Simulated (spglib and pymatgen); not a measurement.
Space group Cmce (No. 64); a = 10.8367 Å, b = 5.7261 Å, c = 5.7413 Å, α = β = γ = 90.00°

| atom | site | symmetry | x | y | z |
|---|---|---|---|---|---|
| Ni | 8d | 2.. | 0.1153 | 0.0000 | 0.0000 |
| Ge | 8f | m.. | 0.0000 | 0.1549 | 0.3427 |
| Ge | 8e | .2. | 0.2500 | 0.2449 | 0.2500 |

### Question
Expand the sites to the full conventional cell.

### Answer
24 atoms, in fractional coordinates:

```
atom       x       y       z
----  ------  ------  ------
Ni    0.1153  0.0000  0.0000
Ni    0.1153  0.5000  0.5000
Ni    0.3847  0.0000  0.5000
Ni    0.3847  0.5000  0.0000
Ni    0.6153  0.0000  0.5000
Ni    0.6153  0.5000  0.0000
Ni    0.8847  0.0000  0.0000
Ni    0.8847  0.5000  0.5000
Ge    0.0000  0.1549  0.3427
Ge    0.0000  0.3451  0.8427
Ge    0.0000  0.6549  0.1573
Ge    0.0000  0.8451  0.6573
Ge    0.5000  0.1549  0.1573
Ge    0.5000  0.3451  0.6573
Ge    0.5000  0.6549  0.3427
Ge    0.5000  0.8451  0.8427
Ge    0.2500  0.2449  0.2500
Ge    0.2500  0.2551  0.7500
Ge    0.2500  0.7449  0.2500
Ge    0.2500  0.7551  0.7500
Ge    0.7500  0.2449  0.2500
Ge    0.7500  0.2551  0.7500
Ge    0.7500  0.7449  0.2500
Ge    0.7500  0.7551  0.7500
```

Structure: Materials Project mp-29900, relaxed with DFT. (spglib and pymatgen; tolerance 0.01 Å.)
